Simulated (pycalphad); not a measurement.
Source of the numbers: pycalphad with the COST 507 light-alloy database (1999); pressure 1 atm. These are 1990s assessments: newer ones move some temperatures and phases. Amounts are mole fractions of atoms.

### Question
Give the equilibrium state of Al-8.3W (at.%) at 1530 K.

### Answer
LIQUID, fraction 0.793, with 5.2 W at.%; AL4W, fraction 0.207, with 20.0 W at.%.

### Question
Give the equilibrium state of Al-8.3W (at.%) at 930 K.

### Answer
AL12W, fraction 0.932, with 7.7 W at.%; AL5W, fraction 0.068, with 16.7 W at.%.

Database names, with the compositions (at.%) that they take in these runs: AL4W: Al 80 W 20; AL5W: Al 83 W 17; AL12W: Al 92 W 8.
